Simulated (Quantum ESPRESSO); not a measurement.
Input and output of a self-consistent single point for Mo (Im-3m, 1 atom in the cell) (Quantum ESPRESSO)

Level of theory: PBE, PSlibrary PAW (PBE) pseudopotentials (plane waves; Quantum ESPRESSO).

Input:

```fortran
&control
  calculation = 'scf'
  prefix = 'run'
  outdir = './out'
  pseudo_dir = './'
  tprnfor = .true.
  tstress = .true.
/
&system
  ibrav = 0
  nat = 1
  ntyp = 1
  ecutwfc = 55
  ecutrho = 330
  occupations = 'smearing'
  smearing = 'gauss'
  degauss = 0.0073499
/
&electrons
  conv_thr = 1.0d-10
  mixing_beta = 0.5
/
ATOMIC_SPECIES
Mo    95.9500  Mo.pbe-spn-kjpaw_psl.1.0.0.UPF
CELL_PARAMETERS angstrom
  -1.5850770000     1.5850770000     1.5850770000
   1.5850770000    -1.5850770000     1.5850770000
   1.5850770000     1.5850770000    -1.5850770000
ATOMIC_POSITIONS crystal
Mo    0.0000000000    0.0000000000    0.0000000000
K_POINTS automatic
12 12 12  0 0 0
```

Log, with long lists cut:

```
     file Mo.pbe-spn-kjpaw_psl.1.0.0.UPF: wavefunction(s)  4S 4D renormalized
     Message from routine setup:
     using ibrav=0 with symmetry is DISCOURAGED, use correct ibrav instead
     G-vector sticks info
     --------------------
     sticks:   dense  smooth     PW     G-vecs:    dense   smooth      PW
     Sum         657     449    173                10833     5895    1433

     bravais-lattice index     =            0
     lattice parameter (alat)  =       5.1881  a.u.
     unit-cell volume          =     107.4998 (a.u.)^3
     number of atoms/cell      =            1
     number of atomic types    =            1
     number of electrons       =        14.00
     number of Kohn-Sham states=           11
     kinetic-energy cutoff     =      55.0000  Ry
     charge density cutoff     =     330.0000  Ry
     scf convergence threshold =      1.0E-10
     mixing beta               =       0.5000
     number of iterations used =            8  plain     mixing
     Exchange-correlation= SLA  PW   PBX  PBC
                           (   1   4   3   4   0   0   0)

     crystal axes: (cart. coord. in units of alat)
               a(1) = (  -0.577350   0.577350   0.577350 )
               a(2) = (   0.577350  -0.577350   0.577350 )
               a(3) = (   0.577350   0.577350  -0.577350 )

     reciprocal axes: (cart. coord. in units 2 pi/alat)
               b(1) = (  0.000000  0.866025  0.866025 )
               b(2) = (  0.866025  0.000000  0.866025 )
               b(3) = (  0.866025  0.866025  0.000000 )

     ./Mo.pbe-spn-kjpaw_psl.1.0.0.UPF
     Pseudo is Projector augmented-wave + core cor, Zval = 14.0
     Shape of augmentation charge: PSQ
     Using radial grid of 1229 points,  6 beta functions with:
     Q(r) pseudized with 0 coefficients

     atomic species   valence    mass     pseudopotential
     Mo               14.00    95.95000     Mo( 1.00)

     48 Sym. Ops., with inversion, found

   Cartesian axes

     site n.     atom                  positions (alat units)
         1        Mo     tau(   1) = (   0.0000000   0.0000000   0.0000000  )

     number of k points=    72  Gaussian smearing, width (Ry)=  0.0073
                       cart. coord. in units 2pi/alat
        k(    1) = (   0.0000000   0.0000000   0.0000000), wk =   0.0011574
        k(    2) = (   0.0721688   0.0721688   0.0000000), wk =   0.0138889
        k(    3) = (   0.1443376   0.1443376   0.0000000), wk =   0.0138889
   [... 69 lines left out ...]

     Dense  grid:    10833 G-vectors     FFT dimensions: (  30,  30,  30)

     Smooth grid:     5895 G-vectors     FFT dimensions: (  25,  25,  25)

     Initial potential from superposition of free atoms

     starting charge      13.9991, renormalised to      14.0000

     Self-consistent Calculation

     iteration #  1     ecut=    55.00 Ry     beta= 0.50
     Davidson diagonalization with overlap
     ethr =  1.00E-02,  avg # of iterations =  3.3

     Threshold (ethr) on eigenvalues was too large:
     Diagonalizing with lowered threshold

     Davidson diagonalization with overlap
     ethr =  2.56E-04,  avg # of iterations =  1.8

     total energy              =    -363.90924375 Ry
     estimated scf accuracy    <       0.03815660 Ry

     iteration #  2     ecut=    55.00 Ry     beta= 0.50
     Davidson diagonalization with overlap
     ethr =  2.73E-04,  avg # of iterations =  2.0

     total energy              =    -363.91519660 Ry
     estimated scf accuracy    <       0.00141547 Ry

     iteration #  3     ecut=    55.00 Ry     beta= 0.50
     Davidson diagonalization with overlap
     ethr =  1.01E-05,  avg # of iterations =  2.2

     total energy              =    -363.91523313 Ry
     estimated scf accuracy    <       0.00027306 Ry

   [... 4 blocks of this kind left out ...]

     iteration #  8     ecut=    55.00 Ry     beta= 0.50
     Davidson diagonalization with overlap
     ethr =  2.57E-11,  avg # of iterations =  2.0

     total energy              =    -363.91524323 Ry
     estimated scf accuracy    <          1.1E-10 Ry

     iteration #  9     ecut=    55.00 Ry     beta= 0.50
     Davidson diagonalization with overlap
     ethr =  7.60E-13,  avg # of iterations =  2.0

     End of self-consistent calculation

          k = 0.0000 0.0000 0.0000 (   683 PWs)   bands (ev):

   -40.3950 -13.7073 -13.7073 -13.7073  13.7251  19.5685  19.5685  19.5685
    22.5228  22.5228  35.8371

          k = 0.0722 0.0722 0.0000 (   724 PWs)   bands (ev):

   -40.3807 -13.8019 -13.7370 -13.7084  14.0219  19.4033  19.5376  19.8489
    22.2947  22.5288  36.3724

   [... 70 blocks of this kind left out ...]

     the Fermi energy is    20.8511 ev

!    total energy              =    -363.91524323 Ry
     estimated scf accuracy    <          1.7E-13 Ry
     smearing contrib. (-TS)   =      -0.00012361 Ry
     internal energy E=F+TS    =    -363.91511962 Ry

     The total energy is F=E-TS. E is the sum of the following terms:
     one-electron contribution =     -16.05889524 Ry
     hartree contribution      =      18.03769864 Ry
     xc contribution           =     -19.45602770 Ry
     ewald contribution        =    -119.06572479 Ry
     one-center paw contrib.   =    -227.37217053 Ry

     convergence has been achieved in   9 iterations

     Forces acting on atoms (cartesian axes, Ry/au):

     atom    1 type  1   force =     0.00000000    0.00000000    0.00000000

     Total force =     0.000000     Total SCF correction =     0.000000

          total   stress  (Ry/bohr**3)                   (kbar)     P=      -36.38
  -0.00024733  -0.00000000  -0.00000000          -36.38       -0.00       -0.00
  -0.00000000  -0.00024733  -0.00000000           -0.00      -36.38       -0.00
  -0.00000000  -0.00000000  -0.00024733           -0.00       -0.00      -36.38

   JOB DONE.
```

The run converged in 9 iterations.

The starting cell comes from a database of computed structures (which also holds hypothetical and non-ambient phases and stackings), without a prior relaxation at this level. Its lattice was rescaled by a random factor within 2.5 % of one. Spin polarisation is off. With a pressure of about -4 GPa the cell is away from its equilibrium volume at this level.
